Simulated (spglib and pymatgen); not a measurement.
An unreduced description of a crystal follows.

```yaml
crystal:
  lattice:
    - [-2.88859, -5.33721, -5.90342]
    - [-5.16410, 3.59884, 3.95087]
    - [6.50722, 3.27573, -1.46787]
  atoms:
    - { symbol: Ni, position: [0.20390, 0.74391, 0.09498] }
    - { symbol: Ni, position: [0.70390, 0.91058, 0.92832] }
    - { symbol: Ni, position: [0.70390, 0.57724, 0.26165] }
    - { symbol: Pr, position: [0.20390, 0.74391, 0.68151] }
    - { symbol: Pr, position: [0.20390, 0.33044, 0.09498] }
    - { symbol: Pr, position: [0.20390, 0.15738, 0.50845] }
    - { symbol: Sn, position: [0.70390, 0.24391, 0.84270] }
    - { symbol: Sn, position: [0.70390, 0.49163, 0.59498] }
    - { symbol: Sn, position: [0.70390, 0.99619, 0.34726] }
```

Reduce this cell to its standard setting and name the space group.

Hexagonal, point group -6m2, Pearson symbol hP9; the primitive cell holds 9 atoms. Sites, in one of the equivalent choices of origin:

Space group P-62m (No. 189); a = b = 7.432 Å, c = 4.056 Å, α = β = 90.00°, γ = 120.00°

```json
[
 {"atom": "Pr", "site": "3f", "symmetry": "m2m", "x": "0.0000", "y": "0.5865", "z": "0.0000"},
 {"atom": "Ni", "site": "2d", "symmetry": "-6..", "x": "0.3333", "y": "0.6667", "z": "0.5000"},
 {"atom": "Ni", "site": "1a", "symmetry": "-62m", "x": "0.0000", "y": "0.0000", "z": "0.0000"},
 {"atom": "Sn", "site": "3g", "symmetry": "m2m", "x": "0.7523", "y": "0.7523", "z": "0.5000"}
]
```

The structure is the DFT-relaxed one (GGA, GGA+U or r2SCAN) of Materials Project entry mp-22376. (spglib and pymatgen; tolerance 0.01 Å.)
